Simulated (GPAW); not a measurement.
**Short convergence ladders for Mo (Im-3m, 1 atom in the cell)**

```
Mo
1.0
   -1.56713     1.56713     1.56713
    1.56713    -1.56713     1.56713
    1.56713     1.56713    -1.56713
Mo
1
Direct
  0.00000   0.00000   0.00000
```

Base method: LDA (Perdew-Wang 92), GPAW PAW datasets LDA (gpaw-data 1.0.1) (plane waves; GPAW).

Base settings: mode = pw; ecut = 550 eV; xc = LDA; kpts = 11 11 11; mesh shift (steps) = 0 0 0; occupations.name = fermi-dirac; occupations.width = 0.1 eV; nbands = -9; convergence.forces = 0.001 eV/Å; symmetry.symmorphic = false.

**The width of Gaussian smearing**

In this ladder: kpts = 18 18 18; occupations.name = methfessel-paxton; occupations.order = 0.

Narrow widths need finer meshes than wide ones, so the last steps can hold mesh noise.

| occupations.width | free energy less the last step's (meV/atom) | energy extrapolated to zero width less the last step's (meV/atom) |
|---|---|---|
| 1 eV | -175.63 | 15.43 |
| 0.5 eV | -40.98 | 1.64 |
| 0.3 eV | -13.53 | 1.49 |
| 0.2 eV | -5.20 | 0.87 |
| 0.1 eV | -0.87 | 0.03 |
| 0.05 eV | 0.00 | 0.00 |

Widest occupations.width that holds the energy extrapolated to zero width within 2 meV/atom of the last step, with all finer ones: 0.5 eV; the step before is off by 15 meV/atom.

Widest occupations.width that holds the free energy within 2 meV/atom of the last step, with all finer ones: 0.1 eV; the step before is off by 5.2 meV/atom.

The extrapolation to zero width removes most of the smearing's effect on the energy.

**The width of cold smearing**

In this ladder: kpts = 18 18 18; occupations.name = marzari-vanderbilt.

Narrow widths need finer meshes than wide ones, so the last steps can hold mesh noise.

```csv
occupations.width,free energy less the last step's (meV/atom)
0.5 eV,-3.80
0.3 eV,-0.28
0.2 eV,0.40
0.1 eV,0.12
0.05 eV,0.00
```

Widest occupations.width that holds the free energy within 1 meV/atom of the last step, with all finer ones: 0.3 eV; the step before is off by 3.8 meV/atom.

**The setting conv density**

In this ladder: convergence.forces = default. Moved along: convergence.energy, convergence.eigenstates.

The mesh stays at the base's, so the ladder's end is converged at best in this setting alone.

| convergence.density | free energy less the last step's (meV/atom) | pressure (GPa) |
|---|---|---|
| 0.01 e/electron | -2.08 | -0.51 |
| 0.001 e/electron | 0.00 | -6.86 |
| 0.0001 e/electron | 0.00 | -6.75 |
| 1e-06 e/electron | 0.00 | -6.87 |
| 1e-07 e/electron | 0.00 | -6.87 |

Coarsest convergence.density that holds the free energy within 1 meV/atom of the last step, with all finer ones: 0.001 e/electron; the step before is off by 2.1 meV/atom.

Coarsest convergence.density that holds the pressure within 0.5 GPa of the last step, with all finer ones: 0.001 e/electron; the step before is off by 6.4 GPa.

On the base run: the starting cell has typed, rounded lattice constants, without a prior relaxation at this level. Its lattice was rescaled by up to half a per cent. Spin polarisation is off. In the base run, with a pressure of about -7 GPa the cell is away from its equilibrium volume at this level.
